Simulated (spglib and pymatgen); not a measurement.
```
Ho
1.0
    0.00000     2.49424     2.49424
    2.49424     0.00000     2.49424
    2.49424     2.49424     0.00000
Ho
1
Direct
  0.00000   0.00000   0.00000
```

Task: Compute the reciprocal basis b1, b2, b3 (a_i·b_j = 2π δ_ij).

Result: rows in 1/Å:
```
-1.2595   1.2595   1.2595
 1.2595  -1.2595   1.2595
 1.2595   1.2595  -1.2595
```

Zone volume 7.993 Å⁻³.

Task: How many irreducible k-points remain of a Γ-centred 15×15×15 mesh, with time reversal?

Result: 120 of 3375.

Coordinates from mp-10765 of the Materials Project (computed, not measured). Analysis: spglib and pymatgen, 0.01 Å.
